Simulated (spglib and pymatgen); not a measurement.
Space group Pnma (No. 62); a = 11.738 Å, b = 3.774 Å, c = 13.742 Å, α = β = γ = 90.00°

| atom | site | symmetry | x | y | z |
|---|---|---|---|---|---|
| Sc | 4c | .m. | 0.4427 | 0.2500 | 0.3891 |
| Sc | 4c | .m. | 0.0823 | 0.7500 | 0.4032 |
| Pb | 4c | .m. | 0.2597 | 0.2500 | 0.1704 |
| S | 4c | .m. | 0.0876 | 0.7500 | 0.0730 |
| S | 4c | .m. | 0.0311 | 0.2500 | 0.2843 |
| S | 4c | .m. | 0.1216 | 0.2500 | 0.5287 |
| S | 4c | .m. | 0.2030 | 0.2500 | 0.8419 |

**Question.** How many optical modes are there at Γ, of which symmetry, and which show in IR and Raman spectra?

**Answer.** Point group mmm, 28 atoms in the primitive cell, 84 modes. Γ = 14Ag + 7B1g + 14B2g + 7B3g + 7Au + 14B1u + 7B2u + 14B3u. Acoustic: B1u + B2u + B3u. IR active: 13B1u + 6B2u + 13B3u. Raman active: 14Ag + 7B1g + 14B2g + 7B3g. Silent: 7Au. (Labels as in phonopy's character tables, standard setting.)

Coordinates from mp-22630 of the Materials Project (computed, not measured). By spglib and pymatgen, symprec 0.01 Å.
